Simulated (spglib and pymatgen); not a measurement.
**MgS₂O₇ structure problem**

This cell was written in a non-standard basis with a shifted origin.

```xyz
20
Lattice="-2.2954 -2.8415 8.8240 9.8608 -0.1606 -7.7153 2.8032 4.6718 -4.3051" Properties=species:S:1:pos:R:3 pbc="T T T"
Mg     4.4025     0.7093     0.5888
Mg     9.3329     0.6290    -3.2688
O     -0.0227    -0.6281     5.8369
O      3.3660     1.6157    -0.9429
O      4.1631     0.6868    -3.0276
O      2.6594     0.4929     1.6278
O      6.1455     0.9258    -0.4501
O      7.7343     2.6444    -6.7035
O      0.8966     0.0318     3.1833
O      4.5877     2.9634    -2.5965
O      4.1340    -1.0985    -0.3137
O      6.5126     1.2968    -5.0499
O      7.9084     1.3868    -2.0056
O      0.4174     0.1283     0.8118
O      8.8277     2.0467    -4.6593
O      7.8797    -0.5400    -4.1530
S      9.7112     4.3912    -9.4897
S      3.4942     1.7687    -2.3661
S      7.6062     2.4914    -5.2803
S      1.3891    -0.1311     1.8433
```

Problem. Determine the space group and list the independent atoms.

Solution. Triclinic, point group -1, Pearson symbol aP20; the primitive cell holds 20 atoms. Sites, in one of the equivalent choices of origin:

Space group P-1 (No. 2); a = 4.902 Å, b = 6.944 Å, c = 8.214 Å, α = 92.42°, β = 94.78°, γ = 106.17°

```
atom  site  symmetry       x       y       z
----  ----  --------  ------  ------  ------
Mg      1c        -1  0.0000  0.5000  0.0000
Mg      1f        -1  0.5000  0.0000  0.5000
S       2i         1  0.4941  0.3541  0.2325
S       2i         1  0.1309  0.2505  0.6881
O       2i         1  0.2670  0.4395  0.1838
O       2i         1  0.6567  0.3188  0.1019
O       2i         1  0.4092  0.1889  0.3335
O       2i         1  0.2845  0.4781  0.6382
O       2i         1  0.1027  0.8086  0.4379
O       2i         1  0.3400  0.1418  0.6788
O       2i         1  0.0531  0.2709  0.8519
```

Structure: Materials Project mp-1020122, relaxed with DFT. (spglib and pymatgen; tolerance 0.01 Å.)
